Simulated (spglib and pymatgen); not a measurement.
Na$_{5}$InO$_{4}$: one structure

Consider the following.

```xyz
20
Lattice="7.3558 0.0000 0.0000 0.0000 7.5570 0.0000 0.0000 0.0000 5.4442" Properties=species:S:1:pos:R:3 pbc="T T T"
Na     5.4464     5.2496     1.3916
Na     1.9094     2.3074     1.3916
Na     1.7685     6.0859     4.0526
Na     5.5873     1.4711     4.0526
Na     5.5873     6.0859     4.0526
Na     1.7685     1.4711     4.0526
Na     1.9094     5.2496     1.3916
Na     5.4464     2.3074     1.3916
Na     0.0000     3.7785     4.3747
Na     3.6779     0.0000     1.0695
In     0.0000     0.0000     1.2031
In     3.6779     3.7785     4.2411
O      0.0000     1.7704     0.0917
O      0.0000     5.7865     0.0917
O      3.6779     2.0080     5.3525
O      3.6779     5.5489     5.3525
O      5.5981     0.0000     2.2995
O      1.7577     0.0000     2.2995
O      1.9202     3.7785     3.1447
O      5.4356     3.7785     3.1447
```

Question: Determine the space group and list the independent atoms.

Answer: Orthorhombic, point group mmm, Pearson symbol oP20; the primitive cell holds 20 atoms. Sites, in one of the equivalent choices of origin:

Space group Pmmn, origin choice 1 (No. 59); a = 7.356 Å, b = 7.557 Å, c = 5.444 Å, α = β = γ = 90.00°

```csv
atom,site,symmetry,x,y,z
Na,8g,1,0.2596,0.3053,0.2556
Na,2b,mm2,0.5000,0.0000,0.1964
In,2a,mm2,0.0000,0.0000,0.2210
O,4e,m..,0.0000,0.2343,0.0168
O,4f,.m.,0.2389,0.0000,0.4224
```

The structure is the DFT-relaxed one (GGA, GGA+U or r2SCAN) of Materials Project entry mp-8840. By spglib and pymatgen, symprec 0.01 Å.
